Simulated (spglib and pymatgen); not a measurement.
TaCr3(CuS4)2 in P222₁

Space group P222₁ (No. 17); a = 6.9848 Å, b = 7.1451 Å, c = 9.9567 Å, α = 90.00°, β = 90.00°, γ = 90.00°

```
atom  site  symmetry       x       y       z
----  ----  --------  ------  ------  ------
Ta      2d       .2.  0.5000  0.2343  0.7500
Cr      2a       2..  0.2550  0.0000  0.0000
Cr      2b       2..  0.7455  0.5000  0.5000
Cr      2c       .2.  0.0000  0.2482  0.7500
Cu      4e         1  0.2343  0.2596  0.3762
S       4e         1  0.2421  0.0031  0.7567
S       4e         1  0.4929  0.7500  0.0035
S       4e         1  0.2494  0.5174  0.2427
S       4e         1  0.0266  0.7508  0.0097
```

Question: How many optical modes are there at Γ, of which symmetry, and which show in IR and Raman spectra?

Answer: Point group 222, 28 atoms in the primitive cell, 84 modes. Γ = 19A + 23B1 + 21B2 + 21B3. Acoustic: B1 + B2 + B3. IR active: 22B1 + 20B2 + 20B3. Raman active: 19A + 22B1 + 20B2 + 20B3. Silent: none. (Labels as in phonopy's character tables, standard setting.)

Question: Which tensor components does the point group allow?

Answer: Point group: 222
Centre of inversion: no
Chiral (Sohncke) group: yes
Spontaneous polarisation: forbidden
Dielectric tensor: 3 independent; non-zero ε11, ε22, ε33
Piezoelectric tensor: 3 independent; non-zero d14, d25, d36
Elastic tensor: 9 independent; non-zero C11, C12, C13, C22, C23, C33, C44, C55, C66

(Cartesian frame: a along x, b in the xy plane; Voigt indices.)

Structure: Materials Project mp-1239167, relaxed with DFT. Worked out with spglib and pymatgen to 0.01 Å.
